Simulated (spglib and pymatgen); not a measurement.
The cell below is in an arbitrary setting: basis, origin, orientation and order of atoms are not standard.

```cif
data_B3La2Na3O9
_chemical_formula_sum 'B3 La2 Na3 O9'
_space_group_name_H-M_alt 'P 1'
_space_group_IT_number 1
_cell_length_a 8.53239
_cell_length_b 5.18313
_cell_length_c 7.35495
_cell_angle_alpha 90.000
_cell_angle_beta 64.469
_cell_angle_gamma 127.407
loop_
_space_group_symop_operation_xyz
  'x, y, z'
loop_
_atom_site_label
_atom_site_type_symbol
_atom_site_fract_x
_atom_site_fract_y
_atom_site_fract_z
_atom_site_occupancy
B1 B 0.01050 0.72209 0.75857 1
B2 B 0.58090 0.79249 0.52467 1
B3 B 0.15130 0.86289 0.18817 1
La1 La 0.00730 0.21889 0.08357 1
La2 La 0.15450 0.36609 0.50997 1
Na1 Na 0.58090 0.79249 0.92427 1
Na2 Na 0.58090 0.29249 0.59577 1
Na3 Na 0.58090 0.29249 0.17817 1
O1 O 0.26310 0.20829 0.16737 1
O2 O 0.37070 0.58229 0.72207 1
O3 O 0.89870 0.37669 0.84957 1
O4 O 0.23090 0.94249 0.56637 1
O5 O 0.93090 0.64249 0.21637 1
O6 O 0.26310 0.74109 0.16737 1
O7 O 0.79110 0.00269 0.51187 1
O8 O 0.58090 0.79249 0.33437 1
O9 O 0.89870 0.84389 0.84957 1
```

Q: Find the space group, the conventional cell and the occupied Wyckoff positions.

A: Orthorhombic, point group mm2, Pearson symbol oS34; the primitive cell holds 17 atoms. Sites, in one of the equivalent choices of origin:

Space group Amm2 (No. 38); a = 5.183 Å, b = 11.386 Å, c = 7.355 Å, α = β = γ = 90.00°

```csv
atom,site,symmetry,x,y,z
Na,2a,mm2,0.0000,0.0000,0.4576
Na,2b,mm2,0.5000,0.5000,0.6291
Na,2b,mm2,0.5000,0.5000,0.2115
La,4d,m..,0.0000,0.2868,0.3301
B,4e,m..,0.5000,0.2852,0.0067
B,2a,mm2,0.0000,0.0000,0.0580
O,2a,mm2,0.0000,0.0000,0.8677
O,4d,m..,0.0000,0.1051,0.1503
O,4e,m..,0.5000,0.3250,0.4247
O,8f,1,0.2664,0.3411,0.0418
```

Structure: Materials Project mp-560129, relaxed with DFT. Analysis: spglib and pymatgen, 0.01 Å.
